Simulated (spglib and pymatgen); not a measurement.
**SmGe2Pt structure problem**

```cif
data_Ge16Pt8Sm8
_chemical_formula_sum 'Sm8 Ge16 Pt8'
_space_group_name_H-M_alt 'Immm'
_space_group_IT_number 71
_space_group_name_Hall '-I 2 2'
_cell_length_a 4.40139
_cell_length_b 8.75518
_cell_length_c 16.43418
_cell_angle_alpha 90.000
_cell_angle_beta 90.000
_cell_angle_gamma 90.000
loop_
_space_group_symop_operation_xyz
  'x, y, z'
  '-x, -y, -z'
  '-x, -y, z'
  'x, y, -z'
  'x, -y, -z'
  '-x, y, z'
  '-x, y, -z'
  'x, -y, z'
  'x+1/2, y+1/2, z+1/2'
  '-x+1/2, -y+1/2, -z+1/2'
  '-x+1/2, -y+1/2, z+1/2'
  'x+1/2, y+1/2, -z+1/2'
  'x+1/2, -y+1/2, -z+1/2'
  '-x+1/2, y+1/2, z+1/2'
  '-x+1/2, y+1/2, -z+1/2'
  'x+1/2, -y+1/2, z+1/2'
loop_
_atom_site_label
_atom_site_type_symbol
_atom_site_symmetry_multiplicity
_atom_site_Wyckoff_symbol
_atom_site_fract_x
_atom_site_fract_y
_atom_site_fract_z
_atom_site_occupancy
Sm1 Sm 4 h 0.50000 0.23811 0.00000 1
Sm2 Sm 4 j 0.50000 0.00000 0.20265 1
Ge1 Ge 4 i 0.00000 0.00000 0.07435 1
Ge2 Ge 4 j 0.00000 0.50000 0.07334 1
Ge3 Ge 8 l 0.00000 0.15101 0.30122 1
Pt1 Pt 8 l 0.00000 0.25344 0.14916 1
```

**Question.** List the strongest reflections for Co Kα radiation (λ = 1.79026 Å).

**Answer.** Simulated powder pattern, Co Kα, λ = 1.79026 Å (kinematic, ideal powder, no thermal factors, no anomalous dispersion; the 30 strongest lines at most, above 1 %, up to 2θ = 90°):

| 2θ (°) | I/Imax (%) | hkl |
|---|---|---|
| 12.51 | 13 | (002) |
| 23.60 | 18 | (020) |
| 24.31 | 6.5 | (101) |
| 30.25 | 15 | (103) |
| 34.77 | 5.0 | (024) |
| 38.15 | 11 | (006) |
| 38.72 | 100 | (123) |
| 39.74 | 38 | (105) |
| 40.67 | 9.8 | (033) |
| 43.19 | 5.3 | (130) |
| 45.14 | 12 | (132) |
| 45.35 | 29 | (026) |
| 48.00 | 35 | (200) |
| 48.28 | 18 | (040) |
| 51.20 | 6.3 | (107) |
| 57.12 | 7.1 | (127) |
| 57.55 | 9.7 | (028) |
| 58.04 | 18 | (143) |
| 62.90 | 5.4 | (206) |
| 64.11 | 9.2 | (109) |
| 64.25 | 5.0 | (145) |
| 64.69 | 5.2 | (233) |
| 68.17 | 18 | (226) |
| 70.45 | 12 | (240) |
| 78.13 | 8.3 | (228) |
| 83.20 | 12 | (323) |
| 83.36 | 6.4 | (1 2 11) |
| 83.61 | 17 | (163) |
| 83.85 | 4.7 | (305) |
| 84.14 | 6.9 | (149) |

Structure: Materials Project mp-1005755, relaxed with DFT. Analysis: spglib and pymatgen, 0.01 Å.
